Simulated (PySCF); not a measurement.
(Z)-4-aminobut-2-enenitrile (C₄H₆N₂), SMILES NC/C=C\C#N.

Coordinates come from a B3LYP-D3(BJ)/def2-SVP optimisation. One conformer was computed; it need not be the lowest.

The numbers are results of PySCF with TDDFT-PBE0/def2-SVPD, not measurements.

Vertical excitations. Gas-phase values at a fixed geometry.

```csv
state,energy (eV),λ (nm),f,main pairs
S1,4.80,258,0.018,HOMO→LUMO 96 %
S2,6.15,202,0.321,HOMO−1→LUMO 87 %
S3,6.33,196,0.006,HOMO−2→LUMO 92 %
S4,6.69,185,0.021,"HOMO→LUMO+1 58 %, HOMO→LUMO+2 18 %, HOMO−1→LUMO+1 12 %"
S5,6.81,182,0.011,"HOMO→LUMO+2 51 %, HOMO−1→LUMO+1 40 %"
S6,7.24,171,0.023,"HOMO→LUMO+1 37 %, HOMO−1→LUMO+1 27 %, HOMO→LUMO+2 24 %"
S7,7.32,169,0.008,HOMO−3→LUMO 93 %
S8,7.68,162,0.003,"HOMO−1→LUMO+2 35 %, HOMO→LUMO+3 28 %, HOMO−1→LUMO+1 14 %, HOMO−1→LUMO+3 13 %"
S9,7.79,159,0.047,"HOMO−4→LUMO 64 %, HOMO−5→LUMO 14 %"
S10,7.90,157,0.016,"HOMO→LUMO+5 33 %, HOMO→LUMO+4 28 %, HOMO−1→LUMO+2 15 %, HOMO→LUMO+3 9 %"
T1,3.60,344,0,"HOMO−1→LUMO 76 %, HOMO→LUMO 19 %"
T2,4.70,264,0,"HOMO→LUMO 79 %, HOMO−1→LUMO 19 %"
T3,5.89,210,0,HOMO−2→LUMO 77 %
T4,6.13,202,0,"HOMO−4→LUMO 43 %, HOMO−2→LUMO+1 16 %, HOMO−1→LUMO+7 7 %"
```
Triplets are in the Tamm–Dancoff approximation, which puts them higher than full response would, so one can lie above its singlet here.
